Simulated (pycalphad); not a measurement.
An equivalent pycalphad script:

```python
from pycalphad import Database, equilibrium, calculate, variables as v
import numpy as np
db = Database('COST507.tdb')
comps = ['CU', 'ZN', 'VA']
phases = ['BCC_B2', 'CUZN_GAMMA', 'FCC_A1', 'HCP_A3', 'HCP_ZN', 'LIQUID']
eq = equilibrium(db, comps, phases, {v.X('ZN'): 0.308, v.T: np.arange(1450, 349, -20), v.P: 101325, v.N: 1}, output=['HM', 'SM'])
```

Source of the numbers: pycalphad with the COST 507 light-alloy database (1999); pressure 1 atm. No gas phase is included, though pure Zn would boil below 1450 K. The database dates from 1999; later assessments differ in places, in temperatures and in the compounds included. Phase fractions are per mole of atoms. Diffusion is slow at the low end, where real alloys seldom reach equilibrium.

Results at three of the temperatures:

```
T = 970.00 K, P = 101325 Pa, N = 1 mol of atoms
G = -58574 J/mol, H = 10733 J/mol, S = 71.45 J/(mol K)  (SER reference)
chemical potentials (J/mol): Cu -50056, Zn -77712
phase             fraction      x(Cu)      x(Zn)
FCC_A1              1.0000     0.6920     0.3080
```

```
T = 830.00 K, P = 101325 Pa, N = 1 mol of atoms
G = -48881 J/mol, H = 6660 J/mol, S = 66.92 J/(mol K)  (SER reference)
chemical potentials (J/mol): Cu -40900, Zn -66812
phase             fraction      x(Cu)      x(Zn)
FCC_A1              1.0000     0.6920     0.3080
```

```
T = 510.00 K, P = 101325 Pa, N = 1 mol of atoms
G = -29482 J/mol, H = -2235 J/mol, S = 53.43 J/(mol K)  (SER reference)
chemical potentials (J/mol): Cu -22645, Zn -44846
phase             fraction      x(Cu)      x(Zn)
FCC_A1              1.0000     0.6920     0.3080
```

Changes of the phase set, refined by bisection:

```csv
T (K),phases above,phases below
1214.3,liquid,fcc + liquid
1182.3,fcc + liquid,fcc
362.2,fcc,ordered bcc (B2) + fcc
```

FCC_A1 is fcc. In Cu-Zn the hcp model also describes the ε phase near CuZn₄.
